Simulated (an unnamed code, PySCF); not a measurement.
Gas-phase reaction (SMILES): CO[Si](O)(O)O + [H][H] (H2) → O[SiH](O)O [trihydroxysilane] + CO (CH4O) [methanol]; hydrogen cleaves one Si-O bond, a model of a ligand-exchange step.

Structures are relaxed separately at B3LYP-D3(BJ)/def2-TZVP in the unnamed code, one conformer each, not searched for the lowest. Correlated levels leave the core frozen unless marked. Spin-orbit coupling is left out. No relativistic terms. CBS(X,Y): correlation extrapolated as X^-3; Hartree-Fock from the larger set. Thermal terms are rigid-rotor harmonic-oscillator values from B3LYP-D3(BJ) frequencies (unnamed code or PySCF) at 298.15 K and 1 atm. 1 Eh = 627.5095 kcal/mol.

```csv
species,"E, CCSD(T)/CBS(cc-pV(T+d)Z,cc-pV(Q+d)Z) (unnamed code) (Eh)","E, PBE0-D4/def2-TZVPD (unnamed code + dftd4) (Eh)",H - E (Eh)
CO[Si](O)(O)O,-631.63412,-631.99342,0.09575
[H][H] (H2),-1.17450,-1.16831,0.01336
O[SiH](O)O,-517.15896,-517.48486,0.05830
CO (CH4O),-115.60979,-115.64059,0.05533
```

Q: Work out ΔE and ΔH at 298.15 K at the first level, then ΔH at the second.

A: 
1. ΔE = [(-517.15896) + (-115.60979)] - [(-631.63412) + (-1.17450)] = 0.03987 Eh = 25.0 kcal/mol at CCSD(T)/CBS(cc-pV(T+d)Z,cc-pV(Q+d)Z).
2. The terms H - E add up to 0.00452 Eh, so ΔH = (0.03987 + (0.00452))×627.5095 = 27.9 kcal/mol.
3. At PBE0-D4/def2-TZVPD the same steps give ΔE = 22.8 and ΔH = 25.6 kcal/mol, a shift of -2.3 from the first level.
4. These values are not checked against measurement here, since the tables used lack a sound gas-phase enthalpy of formation for at least one species.
